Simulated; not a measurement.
Bond length: PBE against B3LYP (VWN5) for 16 species with C–H bonds (Å; each level at its own relaxed geometries; where no basis is named, def2-TZVP; DFT functionals carry a dispersion term only where D3 is named).

```csv
species,quantity,PBE
"Al(Me)2F (SMILES [CH3][Al]([CH3])[F]), singlet",mean C–H bond,1.101
"CH4GaN (SMILES [H]/N=[CH]/[GaH2]), singlet",mean C–H bond,1.111
"[Al(Me)2(OH2)]+, singlet",mean C–H bond,1.101
"C2H7NSi (SMILES [H]/N=C\[SiH2]C), singlet",mean C–H bond,1.101
"[Ga(Me)2(NH3)]+, singlet",mean C–H bond,1.099
"C2H8GaN (SMILES C[NH][GaH][CH3]), singlet",mean C–H bond,1.101
"CH9NSi2 (SMILES [SiH3]CN[SiH3]), singlet",mean C–H bond,1.106
"Si(Me)3Cl (SMILES C[Si](C)(C)Cl), singlet",mean C–H bond,1.100
"CH8OSi2 (SMILES CO[SiH2][SiH3]), singlet",mean C–H bond,1.102
"BH3(SMe2), singlet",mean C–H bond,1.097
"C2H6Si (SMILES C=C[SiH3]), singlet",mean C–H bond,1.095
"CH4Cl2Si (SMILES C[SiH](Cl)Cl), singlet",mean C–H bond,1.099
"CH7ClSi2 (SMILES C[SiH2][SiH2]Cl), singlet",mean C–H bond,1.099
"C2H6Cl2Si (SMILES [SiH3][C@@H](Cl)CCl), singlet",mean C–H bond,1.098
"C2H5AlO (SMILES C=C[O][AlH2]), singlet",mean C–H bond,1.093
"CH6Si2, C1[SiH2][SiH2]1 (C2v), singlet",mean C–H bond,1.095
```

**Question.** In which direction, and by how much, should these PBE values differ from B3LYP (VWN5)?

**Answer.** Over these rows PBE lies above B3LYP (VWN5) in 16 and below it in 0. Mean signed difference +0.008 Å (median +0.008), mean absolute 0.008 Å. Range: +0.007 (Al(Me)2F (SMILES [CH3][Al]([CH3])[F]), singlet) to +0.010 (CH4GaN (SMILES [H]/N=[CH]/[GaH2]), singlet); nearest: Al(Me)2F (SMILES [CH3][Al]([CH3])[F]), singlet; [Al(Me)2(OH2)]+, singlet; Si(Me)3Cl (SMILES C[Si](C)(C)Cl), singlet; CH4Cl2Si (SMILES C[SiH](Cl)Cl), singlet; CH7ClSi2 (SMILES C[SiH2][SiH2]Cl), singlet.

| species | quantity | PBE | B3LYP (VWN5) | PBE − B3LYP (VWN5) |
|---|---|---|---|---|
| Al(Me)2F (SMILES [CH3][Al]([CH3])[F]), singlet | mean C–H bond | 1.101 | 1.094 | +0.007 |
| [Al(Me)2(OH2)]+, singlet | mean C–H bond | 1.101 | 1.093 | +0.007 |
| Si(Me)3Cl (SMILES C[Si](C)(C)Cl), singlet | mean C–H bond | 1.100 | 1.093 | +0.007 |
| CH4Cl2Si (SMILES C[SiH](Cl)Cl), singlet | mean C–H bond | 1.099 | 1.092 | +0.007 |
| CH7ClSi2 (SMILES C[SiH2][SiH2]Cl), singlet | mean C–H bond | 1.099 | 1.092 | +0.007 |
| C2H7NSi (SMILES [H]/N=C\[SiH2]C), singlet | mean C–H bond | 1.101 | 1.094 | +0.008 |
| [Ga(Me)2(NH3)]+, singlet | mean C–H bond | 1.099 | 1.091 | +0.008 |
| C2H8GaN (SMILES C[NH][GaH][CH3]), singlet | mean C–H bond | 1.101 | 1.093 | +0.008 |
| BH3(SMe2), singlet | mean C–H bond | 1.097 | 1.089 | +0.008 |
| C2H6Si (SMILES C=C[SiH3]), singlet | mean C–H bond | 1.095 | 1.087 | +0.008 |
| CH6Si2, C1[SiH2][SiH2]1 (C2v), singlet | mean C–H bond | 1.095 | 1.087 | +0.008 |
| CH9NSi2 (SMILES [SiH3]CN[SiH3]), singlet | mean C–H bond | 1.106 | 1.098 | +0.009 |
| CH8OSi2 (SMILES CO[SiH2][SiH3]), singlet | mean C–H bond | 1.102 | 1.094 | +0.009 |
| C2H6Cl2Si (SMILES [SiH3][C@@H](Cl)CCl), singlet | mean C–H bond | 1.098 | 1.088 | +0.009 |
| C2H5AlO (SMILES C=C[O][AlH2]), singlet | mean C–H bond | 1.093 | 1.084 | +0.009 |
| CH4GaN (SMILES [H]/N=[CH]/[GaH2]), singlet | mean C–H bond | 1.111 | 1.102 | +0.010 |

B3LYP (VWN5) is itself an approximate functional, so these are differences between two approximations. How the rows were picked: each rests on the lowest structure that B3LYP (VWN5) found for a species, here main-group singlets alone whose bonds of this kind lie within 0.06 Å of each other, and only if it has the bonds drawn (isomer and cluster sets apart). 36 such values of this class stand on points that pass the checks (modes over 15 cm⁻¹, clear bonding, no singlet with degenerate open orbitals and, where defined, T1 under 0.022 for singlets or 0.03 for open shells and <S²> within 0.1 of the pure value); species with a large T1 in CCSD(T) are not taken. For 34 of them PBE reaches like points (same bonds, angles within 12°, torsions within 30°, angle sums at three-coordinate atoms within 8°) that pass too; the other 2 are left out, so the spread may be understated. These 16, one a species, are a random draw from those not tabulated elsewhere. Differences are taken before rounding.

CH4GaN (SMILES [H]/N=[CH]/[GaH2]), singlet, C2H5AlO (SMILES C=C[O][AlH2]), singlet: The multiplicity was held at 1; other spin states were not compared, and one may lie lower.
